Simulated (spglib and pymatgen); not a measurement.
# BaMg$_{2}$: one structure

A powder of BaMg₂ is hexagonal.

Simulated powder pattern, Co Kα, λ = 1.79026 Å (kinematic, ideal powder, no thermal factors, no anomalous dispersion; the 18 strongest lines at most, above 1 %, up to 2θ = 90°):

| 2θ (°) | I/Imax (%) |
|---|---|
| 17.90 | 36 |
| 19.48 | 28 |
| 20.40 | 23 |
| 26.57 | 30 |
| 31.26 | 86 |
| 34.63 | 91 |
| 36.25 | 17 |
| 37.10 | 100 |
| 37.62 | 32 |
| 47.34 | 14 |
| 53.57 | 23 |
| 55.64 | 17 |
| 57.83 | 45 |
| 59.52 | 26 |
| 63.34 | 28 |
| 65.21 | 21 |
| 72.33 | 18 |
| 75.99 | 19 |

Problem. What lattice and cell parameters give these lines?

Solution. Centring P, a = b = 6.6447 Å, c = 10.5821 Å, α = β = 90.00°, γ = 120.00°. Lines: 17.90° (1 0 -1 0), 19.48° (0002), 20.40° (1 0 -1 1), 26.57° (1 0 -1 2), 31.26° (1 1 -2 0), 34.63° (1 0 -1 3), 36.25° (2 0 -2 0), 37.10° (1 1 -2 2), 37.62° (2 0 -2 1), 47.34° (2 0 -2 3), 53.57° (1 0 -1 5), 55.64° (3 0 -3 0), 57.83° (2 1 -3 3), 59.52° (3 0 -3 2), 63.34° (2 0 -2 5), 65.21° (2 2 -4 0), 72.33° (2 1 -3 5), 75.99° (3 1 -4 3). The structure behind the pattern has space group P6₃/mmc (No. 194); the lines alone need not fix it.

Coordinates from mp-1935 of the Materials Project (computed, not measured). By spglib and pymatgen, symprec 0.01 Å.
